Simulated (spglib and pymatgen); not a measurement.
Space group C2/m (No. 12); a = 9.8474 Å, b = 3.7560 Å, c = 20.9456 Å, α = 90.00°, β = 92.61°, γ = 90.00°

| atom | site | symmetry | x | y | z |
|---|---|---|---|---|---|
| Ti | 4i | m | 0.0313 | 0.0000 | 0.6461 |
| Ti | 4i | m | 0.1401 | 0.0000 | 0.4745 |
| Ti | 4i | m | 0.2198 | 0.0000 | 0.1090 |
| Ti | 4i | m | 0.0944 | 0.0000 | 0.7958 |
| Ti | 4i | m | 0.0532 | 0.0000 | 0.9397 |
| Ti | 4i | m | 0.2405 | 0.0000 | 0.2970 |
| O | 4i | m | 0.3347 | 0.0000 | 0.2073 |
| O | 4i | m | 0.2678 | 0.5000 | 0.1214 |
| O | 4i | m | 0.4235 | 0.0000 | 0.3461 |
| O | 4i | m | 0.4073 | 0.0000 | 0.0700 |
| O | 4i | m | 0.1589 | 0.0000 | 0.3797 |
| O | 4i | m | 0.1327 | 0.0000 | 0.0282 |
| O | 4i | m | 0.2095 | 0.0000 | 0.7090 |
| O | 4i | m | 0.3229 | 0.0000 | 0.5197 |
| O | 4i | m | 0.0497 | 0.0000 | 0.5560 |
| O | 4i | m | 0.0557 | 0.0000 | 0.2689 |
| O | 4i | m | 0.0474 | 0.0000 | 0.1476 |

Which reflections appear in the electron diffraction pattern down [100]?

one of each Friedel pair, out to 0.67 1/Å (kinematic intensities, thin crystal, no double diffraction; above 0.5 % of the strongest):

```
hkl     g (1/Å)  d (Å)  I (%)
------  -------  -----  -----
005       0.239  4.185     19
006       0.287  3.487    0.9
007       0.335  2.989    9.7
008       0.382  2.615    0.5
0 0 11    0.526  1.902    1.1
020       0.532  1.878    100
0 0 12    0.574  1.744     13
025       0.584  1.713    4.2
0 2 -5    0.584  1.713    4.2
0 0 13    0.621  1.610    1.0
027       0.629  1.590    2.6
0 2 -7    0.629  1.590    2.6
0 0 14    0.669  1.495    2.9
```

Structure: Materials Project mp-559964, relaxed with DFT. Worked out with spglib and pymatgen to 0.01 Å.
